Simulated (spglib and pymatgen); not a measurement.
Space group Pmc2₁ (No. 26); a = 5.5785 Å, b = 7.6858 Å, c = 9.9106 Å, α = β = γ = 90.00°

```tsv
atom	site	symmetry	x	y	z
Rb	2b	m..	0.5000	0.1182	0.4860
Rb	2a	m..	0.0000	0.3768	0.1370
Cr	2a	m..	0.0000	0.1172	0.7408
Cr	2b	m..	0.5000	0.5786	0.3381
F	4c	1	0.2705	0.4558	0.4201
F	4c	1	0.2520	0.7043	0.2373
F	4c	1	0.2280	0.0463	0.2350
F	2b	m..	0.5000	0.2427	0.9509
F	2b	m..	0.5000	0.4414	0.1923
F	2a	m..	0.0000	0.1577	0.5635
F	2a	m..	0.0000	0.1468	0.9180
```

Primitive lattice vectors (Å):
```
5.5785  0.0000  0.0000
0.0000  7.6858  0.0000
0.0000  0.0000  9.9106
```

Compute the reciprocal basis b1, b2, b3 (a_i·b_j = 2π δ_ij).

rows in 1/Å:
```
1.1263  0.0000  0.0000
0.0000  0.8175  0.0000
0.0000  0.0000  0.6340
```

Zone volume 0.5838 Å⁻³.

Reduce the Γ-centred 4×3×3 Monkhorst–Pack mesh by symmetry and time reversal: how many points are left?

12 of 36.

The structure is the DFT-relaxed one (GGA, GGA+U or r2SCAN) of Materials Project entry mp-559677. (spglib and pymatgen; tolerance 0.01 Å.)
